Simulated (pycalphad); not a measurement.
**Effect of Cr content in Cu-Cr**

CALPHAD calculation (pycalphad, COST 507 light-alloy database (1999)), 1 atm. These are 1990s assessments: newer ones move some temperatures and phases. Phase fractions are per mole of atoms. Kinetics are ignored, which matters at the lower temperatures.

```csv
alloy,liquidus (°C),first solid,solidus (°C),phases at 337 °C
Cu-0.5899Cr (wt.%),1081,FCC_A1,1076,"FCC_A1 0.99, BCC_A2 0.01"
Cu-1.774Cr (wt.%),1109,BCC_A2,1075,"FCC_A1 0.98, BCC_A2 0.02"
Cu-3.563Cr (wt.%),…,BCC_A2,1075,…
```

Fill in the missing entries.


- Cu-3.563Cr (wt.%), liquidus (°C): 1247
- Cu-3.563Cr (wt.%), phases at 337 °C: FCC_A1 0.96, BCC_A2 0.04

FCC_A1 is fcc; BCC_A2 is bcc.
